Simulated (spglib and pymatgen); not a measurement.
Given:

```xyz
4
Lattice="4.2400 0.0000 0.0000 0.0000 4.2400 0.0000 0.0000 0.0000 4.2400" Properties=species:S:1:pos:R:3 pbc="T T T"
Y      0.0000     0.0000     0.0000
Al     0.0000     2.1200     2.1200
Al     2.1200     0.0000     2.1200
Al     2.1200     2.1200     0.0000
```

**Question.** Find the space group, the conventional cell and the occupied Wyckoff positions.

**Answer.** Cubic, point group m-3m, Pearson symbol cP4, Cu3Au type structure; the primitive cell holds 4 atoms. Sites, in one of the equivalent choices of origin:

Space group Pm-3m (No. 221); a = 4.240 Å, b = 4.240 Å, c = 4.240 Å, α = 90.00°, β = 90.00°, γ = 90.00°

| atom | site | symmetry | x | y | z |
|---|---|---|---|---|---|
| Y | 1a | m-3m | 0.0000 | 0.0000 | 0.0000 |
| Al | 3c | 4/mm.m | 0.0000 | 0.5000 | 0.5000 |

Coordinates from mp-11231 of the Materials Project (computed, not measured). Analysis: spglib and pymatgen, 0.01 Å.
